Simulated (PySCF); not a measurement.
Bonds broken one at a time in the series HO-X. Gas-phase values, no solvent. One relaxed conformer stands for each flexible species; it need not be the lowest. Strings in code marks are SMILES.

B3LYP has the VWN-RPA correlation part, as in Gaussian. 

A: radical fragment (`[SiH3]`)
B: radical fragment (`[SH]`)
C: radical fragment (`[CH2]C`)
D: radical fragment (`[OH]`)
E: radical fragment (`C[CH]O` (C–C–O–H torsion 177°))
F: radical fragment (`[CH]=O`)

Problem. Order them by highest occupied spin orbital (lowest first) at the level B3LYP-D3(BJ)/def2-TZVP (PySCF).

Solution. D (-8.84 eV), B (-7.17 eV), F (-6.17 eV), A (-6.11 eV), C (-5.62 eV), E (-4.59 eV)
